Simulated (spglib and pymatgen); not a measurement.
```
Yb2Se3
1.0
    0.00000     5.84359    14.09703
    3.90750     0.00000    14.09703
    3.90750     5.84359     0.00000
Yb Se
8 12
Direct
  0.34640   0.34640   0.15360
  0.15360   0.15360   0.34640
  0.90360   0.90360   0.09640
  0.09640   0.09640   0.90360
  0.99494   0.99494   0.50506
  0.50506   0.50506   0.99494
  0.25506   0.25506   0.74494
  0.74494   0.74494   0.25506
  0.09746   0.40254   0.40254
  0.40254   0.09746   0.09746
  0.15254   0.84746   0.84746
  0.84746   0.15254   0.15254
  0.65624   0.19114   0.84112
  0.19114   0.65624   0.31150
  0.31150   0.84112   0.19114
  0.84112   0.31150   0.65624
  0.59376   0.05886   0.40888
  0.05886   0.59376   0.93850
  0.93850   0.40888   0.05886
  0.40888   0.93850   0.59376
```

Q: Compute the reciprocal basis b1, b2, b3 (a_i·b_j = 2π δ_ij).

A: rows in 1/Å:
```
-0.8040   0.5376   0.2229
 0.8040  -0.5376   0.2229
 0.8040   0.5376  -0.2229
```

Zone volume 0.3853 Å⁻³.

Q: How many irreducible k-points remain of a Γ-centred 8×8×8 mesh, with time reversal?

A: 95 of 512.

The structure is the DFT-relaxed one (GGA, GGA+U or r2SCAN) of Materials Project entry mp-1188185. Analysis: spglib and pymatgen, 0.01 Å.
